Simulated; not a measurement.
## Converging the k-point mesh at a smearing width of 0.05 eV: WC (P3m1, 2 atoms in the cell)

```
WC
1.0
    1.46227    -2.53274     0.00000
    1.46227     2.53274     0.00000
    0.00000     0.00000     2.85420
W C
1 1
Direct
  0.00000   0.00000   0.01752
  0.33333   0.66667   0.50000
```

Method of the run: LDA (PW92), default PAW files made with PBE (plane waves).

Base settings: basis.ecutwfc = 420 eV; kpoints.mp_grid.grid = 13 13 12; hamiltonian.xc = lda; hamiltonian.pseudopotentials = {kind: paw} (the program's default PAW files); scf.occupations.method = gaussian; scf.occupations.width = 0.1 eV.

In this ladder: scf.occupations.width = 0.05 eV.

The second cell is the first with its lattice scaled by 0.98.

The count of work is k-points × plane waves × bands × iterations; it is no time. 

The starting cell has typed, rounded lattice constants, without a prior relaxation at this level. Its lattice was rescaled by up to half a per cent. One atom was moved a little off its site on purpose. Spin polarisation is off. In the base run, with a pressure of about -16 GPa the cell is away from its equilibrium volume at this level. The program's pressure includes its estimate of the finite-basis (Pulay) stress.

```tsv
kpoints.mp_grid.grid	free energy less the last step's (meV/atom)	energy of the compressed cell less the first (meV/atom)	pressure (GPa)	largest difference of a force vector from the last step's (eV/Å)	count of work / last
5 5 4	22.51	-14.83	-15.56	0.153	0.0071
6 6 5	3.80	-16.33	-15.83	0.029	0.011
7 7 6	4.97	-15.62	-15.77	0.009	0.017
8 8 7	-1.79	-17.85	-16.21	0.013	0.023
10 10 9	-1.80	-17.23	-16.12	0.006	0.043
12 12 10	-0.65	-16.99	-16.07	0.011	0.068
14 14 13	0.14	-17.49	-16.11	0.010	0.11
17 17 15	-0.18	-17.66	-16.20	0.000	0.18
21 21 18	0.25	-17.69	-16.16	0.001	0.33
25 25 22	0.11	-17.56	-16.14	0.001	0.55
31 31 27	0.00	-17.56	-16.15	0.000	1.0
```

Coarsest kpoints.mp_grid.grid that holds the free energy within 2 meV/atom of the last step, with all finer ones: 8 8 7, at 0.023 of the last step's count of work; the step before is off by 5.0 meV/atom.

Coarsest kpoints.mp_grid.grid that holds the energy of the compressed cell less the first within 1 meV/atom of the last step, with all finer ones: 8 8 7, at 0.023 of the last step's count of work; the step before is off by 1.9 meV/atom.

Coarsest kpoints.mp_grid.grid that holds the forces within 0.005 eV/Å of the last step, with all finer ones: 17 17 15, at 0.18 of the last step's count of work; the step before is off by 0.010 eV/Å.

The energy difference between the two cells stays within 1 meV/atom of the last step's from 8 8 7 on, the total only from 12 12 10 on: much of the error is common to both cells and cancels.

Keys are those of the program.
